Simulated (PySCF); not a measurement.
diethyl selenide (C4H10Se), SMILES CC[Se]CC.

Geometry: B3LYP-D3(BJ)/def2-SVP. One conformer was computed; it need not be the lowest.

Level of theory: TDA-B3LYP/def2-SVPD (PySCF 2.14.0).

Vertical excitations. The molecule is in vacuum.

```
state  energy (eV)  λ (nm)      f                                            main pairs
-----  -----------  ------  -----  ----------------------------------------------------
S1            4.50     275  0.000                                        HOMO→LUMO 98 %
S2            5.32     233  0.028                                      HOMO→LUMO+1 96 %
S3            5.46     227  0.029                                      HOMO→LUMO+2 97 %
S4            5.94     209  0.020                                      HOMO→LUMO+3 97 %
S5            6.08     204  0.011                                      HOMO→LUMO+4 94 %
S6            6.50     191  0.012                                      HOMO→LUMO+5 94 %
T1            4.09     303      0                                        HOMO→LUMO 93 %
T2            4.93     251      0  HOMO→LUMO+1 45 %, HOMO→LUMO+2 39 %, HOMO→LUMO+5 11 %
```
Triplets are in the Tamm–Dancoff approximation.
